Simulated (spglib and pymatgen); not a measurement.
```
GaAgSeS
1.0
   -2.93513     2.98819     5.46483
    2.93513    -2.98819     5.46483
    2.93513     2.98819    -5.46483
Ga Ag Se S
2 2 2 2
Direct
  0.13151   0.38151   0.75000
  0.36849   0.11849   0.25000
  0.63387   0.88387   0.75000
  0.86613   0.61613   0.25000
  0.25000   0.03016   0.78016
  0.75000   0.46984   0.71984
  0.45999   0.75000   0.20999
  0.04001   0.25000   0.29001
```

Problem. Reduce this cell to its standard setting and name the space group.

Solution. Orthorhombic, point group 222, Pearson symbol oI16; the primitive cell holds 8 atoms. Sites, in one of the equivalent choices of origin:

Space group I2₁2₁2₁ (No. 24); a = 5.870 Å, b = 5.976 Å, c = 10.930 Å, α = 90.00°, β = 90.00°, γ = 90.00°

```csv
atom,site,symmetry,x,y,z
Ga,4c,..2,0.5000,0.2500,0.1185
Ag,4c,..2,0.0000,0.2500,0.3839
Se,4a,2..,0.2802,0.0000,0.2500
S,4b,.2.,0.2500,0.4600,0.0000
```

Structure: Materials Project mp-1224845, relaxed with DFT. Worked out with spglib and pymatgen to 0.01 Å.
